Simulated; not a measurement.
Worked example: self-consistent single point of YTe (P1, 4 atoms in the cell) in the unnamed code.

Method of the run: PBEsol, default PAW files made with PBE (plane waves; the unnamed code).

```
CELL_PARAMETERS angstrom
     -2.02604     2.02604     6.85918
      2.02604    -2.02604     6.85918
      2.02604     2.02604    -6.85918
ATOMIC_POSITIONS crystal
  Y  0.75052 0.73153 0.98521
  Y  0.47913 0.01820 0.49784
  Te 0.16681 0.13773 0.97390
  Te 0.93555 0.44454 0.54306
```

Reference input (self-consistent single point, DFT, PBE, plane waves, default PAW files): basis.ecutwfc = 420 eV; kpoints.mp_grid.grid = 5 5 6; hamiltonian.xc = pbe; hamiltonian.pseudopotentials = {kind: paw} (the program's default PAW files); scf.occupations.method = cold; scf.occupations.width = 0.272 eV. This run's input differs from it in these lines:

Input for the unnamed code:
```diff
@@ -16,3 +16,3 @@
 hamiltonian:
-  xc: pbe
+  xc: pbesol
   pseudopotentials: { kind: paw }
```

Output (repeated stretches shortened):

```
SCF iter   1: F=—  HF=-21398.506970 eV  |F-HF|=—  |Δ(HF+E_count)|=         —  Δρ=4.16e-3  dr2=1.98e-2  ethr=1.77e-3  ⟨swp⟩=5.5  Hψ=10082  notcnv=0
all-band conjugate gradients solve this SCF's bands
preconditioner: auto → Kerker (q_TF=auto, 2.414 Å⁻¹)
SCF iter   2: F=—  HF=-21398.503071 eV  |F-HF|=—  |Δ(HF+E_count)|=   3.90e-3  S|Δr|=    0.00e0  Δρ=2.52e-3  dr2=7.72e-3  ethr=3.67e-5  ⟨swp⟩=1.8  Hψ=3616  notcnv=0
   [... lines left out ...]
SCF iter   5: F=—  HF=-21398.501884 eV  |F-HF|=—  |Δ(HF+E_count)|=   8.62e-7  S|Δr|=    0.00e0  Δρ=6.45e-5  dr2=6.87e-6  ethr=1.20e-7  ⟨swp⟩=1.6  Hψ=2502  notcnv=0
SCF iter   6: F=—  HF=-21398.501883 eV  |F-HF|=—  |Δ(HF+E_count)|=   1.58e-6  S|Δr|=    0.00e0  Δρ=1.61e-5  dr2=2.81e-7  ethr=1.27e-8  ⟨swp⟩=2.9  Hψ=4386  notcnv=0
SCF iter   7: F=-21398.501883 eV  HF=-21398.501883 eV  |F-HF|=7.81e-9  |Δ(HF+E_count)|=   3.35e-8  S|Δr|=    0.00e0  Δρ=3.25e-6  dr2=1.35e-8  ethr=1.85e-10  ⟨swp⟩=10.3  Hψ=11487  notcnv=0
SCF 1 converged in 7 iterations: F = -21398.501883 eV  dr2 = 1.35e-8
Stability not checked (fill_not_monotonic)
Free energy (F): -21398.501883 eV
Internal energy: -21398.474713 eV  (E = F + TS)
E sigma→0 (E₀):  -21398.492826 eV
Entropy (-TS):   -0.027169 eV (-6.792 meV/atom)
Fermi energy:    11.606079 eV
--- Forces (eV/Å), atoms counted from 1 ---
  atom   1  Y      0.23622488     0.02051962     0.17798687
  atom   2  Y      0.07964568     0.88396483     0.16030461
  atom   3  Te     0.26018983    -0.22728763    -0.00086568
  atom   4  Te    -0.57609272    -0.67722012    -0.33739280
--- Stress (GPa, compression-positive) ---
       -0.130937       0.170562      -0.817520
        0.170562       0.007343       0.276825
       -0.817520       0.276825       1.466347
  P = ⅓ Tr σ = 0.4476 GPa (4.476 kbar)
  The stress holds the Pulay correction. Without it, at fixed plane waves, as pw.x and ABINIT print it: P = 0.4309 GPa
```

The run converged in 7 iterations. Against the reference run the pressure goes from 3.40 to 0.45 GPa and the largest force goes from 0.991 to 0.951 eV/Å.

The starting cell was generated: these elements placed on a structure prototype, without a prior relaxation; it need not be a known phase or ordering of this composition. Its atoms were displaced at random. The unnamed code's pressure includes its estimate of the finite-basis (Pulay) stress.
